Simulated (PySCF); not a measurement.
Metal–ligand bonds in Zn(F)1–Y. Isolated molecules, 0 K electronic values unless said otherwise. One relaxed conformer stands for each flexible species; it need not be the lowest. Multiplicities are imposed; where one is given, others were not computed. All members: neutral, multiplicity 1. Level: B3LYP-D3(BJ)/def2-TZVP // PBE-D3(BJ)/def2-SVP (PySCF), beside PBE-D3(BJ)/def2-TZVP // PBE-D3(BJ)/def2-SVP (PySCF) at the same geometries. B3LYP has the VWN-RPA correlation part, as in Gaussian. 

```
species       HOMO–LUMO gap, PBE (eV)  HOMO–LUMO gap, B3LYP-D3(BJ) (eV)
------------  -----------------------  --------------------------------
[Zn(F)(NH2)]                     4.30                              5.97
[Zn(F)(OH)]                      4.64                              6.62
[Zn(F)(Br)]                      4.72                              6.32
[Zn(F)(Cl)]                      5.12                              6.87
[Zn(F)2]                         5.58                          withheld
[Zn(F)(CH3)]                     6.24                              7.71
```

### Question
Fit y = a + b·x, y being the HOMO–LUMO gap at the first level, to the 5 complete rows by least squares, with x = the PBE value in eV. Give a, b and the rms residual, and predict the withheld value.

### Answer
Means of the 5 rows: x̄ = 5.004, ȳ = 6.698 eV. Σ(x − x̄)² = 2.2499 and Σ(x − x̄)(y − ȳ) = 1.919, so b = 0.853 and a = ȳ − b·x̄ = 2.430 eV. The rms residual is 0.138 eV. At x = 5.58 the line gives 7.19 eV. The run for [Zn(F)2] gave 7.86 eV, so the line is off by 0.67 eV, more than twice the rms residual.

Codes: PySCF.
